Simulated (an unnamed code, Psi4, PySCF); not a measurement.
CCl$_{2}$F$_{2}$, charge -1, doublet, at the geometry of the source list (a state made from the parent by changing its charge; the spin is typed, not shown lowest) (in this run its highest filled SCF level lies above zero, so its values depend strongly on the basis, on diffuse functions most of all). Base run: PySCF with PBE0/STO-3G.

Geometry (Å):
```xyz
5

F     -0.0637    -0.9259    -1.0221
C     -0.0073    -0.0800     0.0041
F     -0.0946    -0.8135     1.1114
Cl    -1.3730     1.0408    -0.0747
Cl     1.5387     0.7786    -0.0187
```
Charge -1, spin multiplicity 2.
Orbitals are unrestricted.
All else is at PySCF's defaults.

The same geometry, method and basis name were run in the unnamed code and Psi4 and PySCF, at each program's defaults and at the settings that a row names. The base is PySCF at its defaults. Differences at the defaults can come from grids, fitting, cores and function types together.

```json
[
 {"code and settings": "PySCF, defaults (exact integrals, its default grid, spherical functions)", "ΔE vs base (µEh)": "0.0", "basis functions": "33", "E (Eh)": "-1144.11761", "SCF cycles": "8"},
 {"code and settings": "Psi4, defaults (density fitting with its default set, its default grid, spherical functions)", "ΔE vs base (µEh)": "-2311", "basis functions": "33", "E (Eh)": "-1144.11992", "SCF cycles": "7"},
 {"code and settings": "unnamed code, defaults (factorised integrals, its default grid, spherical functions)", "ΔE vs base (µEh)": "3.5", "basis functions": "33", "E (Eh)": "-1144.11761", "SCF cycles": "-"},
 {"code and settings": "PySCF, density fitting with def2-universal-jkfit", "ΔE vs base (µEh)": "-2279", "basis functions": "33", "E (Eh)": "-1144.11989", "SCF cycles": "8"},
 {"code and settings": "PySCF, fine grid", "ΔE vs base (µEh)": "0.1", "basis functions": "33", "E (Eh)": "-1144.11761", "SCF cycles": "8"},
 {"code and settings": "Psi4, exact integrals, spherical functions, fine grid", "ΔE vs base (µEh)": "0.1", "basis functions": "33", "E (Eh)": "-1144.11761", "SCF cycles": "10"},
 {"code and settings": "unnamed code, high accuracy", "ΔE vs base (µEh)": "0.0", "basis functions": "33", "E (Eh)": "-1144.11761", "SCF cycles": "-"}
]
```

Open shells are given as the SCF converged; they aren't shown to be the lowest states, and a large step between rows can be another state.
